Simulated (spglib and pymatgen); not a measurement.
Given:

```cif
data_Be8Na16O16
_chemical_formula_sum 'Na16 Be8 O16'
_space_group_name_H-M_alt 'P 1'
_space_group_IT_number 1
_cell_length_a 7.81511
_cell_length_b 5.27413
_cell_length_c 12.77135
_cell_angle_alpha 90.000
_cell_angle_beta 118.428
_cell_angle_gamma 90.000
loop_
_space_group_symop_operation_xyz
  'x, y, z'
loop_
_atom_site_label
_atom_site_type_symbol
_atom_site_fract_x
_atom_site_fract_y
_atom_site_fract_z
_atom_site_occupancy
Na1 Na 0.07480 0.44450 0.62460 1
Na2 Na 0.92520 0.55550 0.37540 1
Na3 Na 0.92520 0.94450 0.87540 1
Na4 Na 0.07480 0.05550 0.12460 1
Na5 Na 0.64570 0.16930 0.96700 1
Na6 Na 0.35430 0.83070 0.03300 1
Na7 Na 0.35430 0.66930 0.53300 1
Na8 Na 0.64570 0.33070 0.46700 1
Na9 Na 0.42150 0.38460 0.16800 1
Na10 Na 0.57850 0.61540 0.83200 1
Na11 Na 0.57850 0.88460 0.33200 1
Na12 Na 0.42150 0.11540 0.66800 1
Na13 Na 0.17490 0.94050 0.76430 1
Na14 Na 0.82510 0.05950 0.23570 1
Na15 Na 0.82510 0.44050 0.73570 1
Na16 Na 0.17490 0.55950 0.26430 1
Be1 Be 0.26060 0.37800 0.87660 1
Be2 Be 0.73940 0.62200 0.12340 1
Be3 Be 0.73940 0.87800 0.62340 1
Be4 Be 0.26060 0.12200 0.37660 1
Be5 Be 0.09060 0.45710 0.96100 1
Be6 Be 0.90940 0.54290 0.03900 1
Be7 Be 0.90940 0.95710 0.53900 1
Be8 Be 0.09060 0.04290 0.46100 1
O1 O 0.75190 0.77570 0.02150 1
O2 O 0.24810 0.22430 0.97850 1
O3 O 0.24810 0.27570 0.47850 1
O4 O 0.75190 0.72430 0.52150 1
O5 O 0.87330 0.11340 0.64230 1
O6 O 0.12670 0.88660 0.35770 1
O7 O 0.12670 0.61340 0.85770 1
O8 O 0.87330 0.38660 0.14230 1
O9 O 0.36250 0.30320 0.80540 1
O10 O 0.63750 0.69680 0.19460 1
O11 O 0.63750 0.80320 0.69460 1
O12 O 0.36250 0.19680 0.30540 1
O13 O 0.86880 0.13480 0.42350 1
O14 O 0.13120 0.86520 0.57650 1
O15 O 0.13120 0.63480 0.07650 1
O16 O 0.86880 0.36520 0.92350 1
```

Reduce this cell to its standard setting and name the space group.

Monoclinic, point group 2/m, Pearson symbol mP40; the primitive cell holds 40 atoms. Sites, in one of the equivalent choices of origin:

Space group P2₁/c (No. 14); a = 7.815 Å, b = 5.274 Å, c = 12.771 Å, α = 90.00°, β = 118.43°, γ = 90.00°

```tsv
atom	site	symmetry	x	y	z
Na	4e	1	0.0748	0.0555	0.1246
Na	4e	1	0.3543	0.8307	0.0330
Na	4e	1	0.4215	0.3846	0.1680
Na	4e	1	0.1749	0.5595	0.2643
Be	4e	1	0.2606	0.1220	0.3766
Be	4e	1	0.0906	0.0429	0.4610
O	4e	1	0.2481	0.2757	0.4785
O	4e	1	0.1267	0.8866	0.3577
O	4e	1	0.3625	0.1968	0.3054
O	4e	1	0.1312	0.6348	0.0765
```

Structure: Materials Project mp-28588, relaxed with DFT. Worked out with spglib and pymatgen to 0.01 Å.
